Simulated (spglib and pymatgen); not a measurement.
**Na₅BrCl₄ in R-3m**

Space group R-3m, hexagonal axes (No. 166); a = b = 4.010 Å, c = 49.089 Å, α = β = 90.00°, γ = 120.00°

```tsv
atom	site	symmetry	x	y	z
Na	6c	3m	0.0000	0.0000	0.3987
Na	3a	-3m	0.0000	0.0000	0.0000
Na	6c	3m	0.0000	0.0000	0.2029
Br	3b	-3m	0.0000	0.0000	0.5000
Cl	6c	3m	0.0000	0.0000	0.0979
Cl	6c	3m	0.0000	0.0000	0.3006
```

The cell is strained by +3 % along [100]; perpendicular directions and fractional coordinates are kept.

**Question.** What space group results, and how do the sites split?

**Answer.** Monoclinic, point group 2/m (order 4, from 12), Pearson symbol mS20. Geometry alone; nothing is said of energy. Sites in one of the equivalent settings:

Space group C2/m (No. 12); a = 6.945 Å, b = 4.130 Å, c = 16.526 Å, α = γ = 90.00°, β = 98.05°

```json
[
 {"atom": "Na", "site": "4i", "symmetry": "m", "x": "0.3987", "y": "0.0000", "z": "0.1960"},
 {"atom": "Na", "site": "2a", "symmetry": "2/m", "x": "0.0000", "y": "0.0000", "z": "0.0000"},
 {"atom": "Na", "site": "4i", "symmetry": "m", "x": "0.2029", "y": "0.0000", "z": "0.6087"},
 {"atom": "Br", "site": "2d", "symmetry": "2/m", "x": "0.0000", "y": "0.5000", "z": "0.5000"},
 {"atom": "Cl", "site": "4i", "symmetry": "m", "x": "0.0979", "y": "0.0000", "z": "0.2936"},
 {"atom": "Cl", "site": "4i", "symmetry": "m", "x": "0.1994", "y": "0.5000", "z": "0.0981"}
]
```

Coordinates from mp-1221147 of the Materials Project (computed, not measured). By spglib and pymatgen, symprec 0.01 Å.
